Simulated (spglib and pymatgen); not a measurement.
Space group Cc (No. 9); a = 10.076 Å, b = 10.044 Å, c = 8.724 Å, α = γ = 90.00°, β = 123.08°

```
atom  site  symmetry       x       y       z
----  ----  --------  ------  ------  ------
K       4a         1  0.0518  0.5712  0.2413
Sr      4a         1  0.4546  0.6850  0.2632
B       4a         1  0.1261  0.1402  0.0013
P       4a         1  0.3033  0.3317  0.2605
P       4a         1  0.1962  0.0778  0.7378
O       4a         1  0.2041  0.3053  0.3410
O       4a         1  0.2987  0.4754  0.2029
O       4a         1  0.3741  0.0779  0.8240
O       4a         1  0.1176  0.2012  0.6195
O       4a         1  0.4788  0.2812  0.4029
O       4a         1  0.2573  0.2350  0.0944
O       4a         1  0.1536  0.0539  0.8862
O       4a         1  0.1089  0.0533  0.1250
```

Question: Decompose the zone-centre vibrations into irreducible representations and say which are IR or Raman active.

Answer: Point group m, 26 atoms in the primitive cell, 78 modes. Γ = 39A' + 39A''. Acoustic: 2A' + A''. IR active: 37A' + 38A''. Raman active: 37A' + 38A''. Silent: none. (Labels as in phonopy's character tables, standard setting.)

Question: Which tensor components does the point group allow?

Answer: 
| Property | Result |
|---|---|
| Point group | m |
| Centre of inversion | no |
| Chiral (Sohncke) group | no |
| Spontaneous polarisation | allowed, components x, z |
| Dielectric tensor | 4 independent; non-zero ε11, ε22, ε33, ε13 |
| Piezoelectric tensor | 10 independent; non-zero d11, d12, d13, d15, d24, d26, d31, d32, d33, d35 |
| Elastic tensor | 13 independent; non-zero C11, C12, C13, C15, C22, C23, C25, C33, C35, C44, C46, C55, C66 |

(Cartesian frame: b along y, a along x; Voigt indices.)

Coordinates from mp-1223450 of the Materials Project (computed, not measured). By spglib and pymatgen, symprec 0.01 Å.
